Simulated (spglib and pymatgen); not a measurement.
**LiRh structure problem**

A powder of LiRh is hexagonal.

Simulated powder pattern, Cu Kα, λ = 1.54184 Å (kinematic, ideal powder, no thermal factors, no anomalous dispersion; the 18 strongest lines at most, above 1 %, up to 2θ = 90°):

```
2θ (°)  I/Imax (%)
------  ----------
20.53          100
39.22           58
41.75           19
44.67           88
58.62           34
64.63          4.0
71.09           11
74.89           15
78.27           16
84.33          6.0
85.98           13
87.97           12
```

### Question
Index the lines and give the lattice centring and cell parameters.

### Answer
Centring P, a = 2.652 Å, b = 2.652 Å, c = 4.327 Å, α = 90.00°, β = 90.00°, γ = 120.00°. Lines: 20.53° (0001), 39.22° (1 0 -1 0), 41.75° (0002), 44.67° (1 0 -1 1), 58.62° (1 0 -1 2), 64.63° (0003), 71.09° (1 1 -2 0), 74.89° (1 1 -2 1), 78.27° (1 0 -1 3), 84.33° (2 0 -2 0), 85.98° (1 1 -2 2), 87.97° (2 0 -2 1). The structure behind the pattern has space group P-6m2 (No. 187); the lines alone need not fix it.

Coordinates from mp-600561 of the Materials Project (computed, not measured). Analysis: spglib and pymatgen, 0.01 Å.
